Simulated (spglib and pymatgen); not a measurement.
Space group C2/m (No. 12); a = 19.082 Å, b = 8.205 Å, c = 9.815 Å, α = 90.00°, β = 118.44°, γ = 90.00°

```csv
atom,site,symmetry,x,y,z
La,4e,-1,0.2500,0.2500,0.0000
Pb,4i,m,0.2009,0.0000,0.2701
Pb,8j,1,0.1329,0.2331,0.5594
Pb,4i,m,0.0545,0.0000,0.8261
Pb,4i,m,0.4379,0.0000,0.2379
Pb,4i,m,0.1545,0.5000,0.2046
Cl,4g,2,0.0000,0.2663,0.0000
O,8j,1,0.2409,0.2819,0.2591
O,4i,m,0.3302,0.0000,0.0106
O,4i,m,0.3461,0.0000,0.3777
O,8j,1,0.3918,0.2777,0.2423
O,4i,m,0.1805,0.0000,0.0284
```

Primitive lattice vectors (Å):
```
 9.5409  -4.1027   0.0000
 9.5409   4.1027   0.0000
-4.6748   0.0000   8.6298
```

### Question
Give the reciprocal lattice vectors (with 2π) and the volume of the Brillouin zone.

### Answer
rows in 1/Å:
```
 0.3293  -0.7657   0.1784
 0.3293   0.7657   0.1784
 0.0000   0.0000   0.7281
```

Zone volume 0.3672 Å⁻³.

### Question
Reduce the Γ-centred 6×6×6 Monkhorst–Pack mesh by symmetry and time reversal: how many points are left?

### Answer
68 of 216.

The structure is the DFT-relaxed one (GGA, GGA+U or r2SCAN) of Materials Project entry mp-556523. By spglib and pymatgen, symprec 0.01 Å.
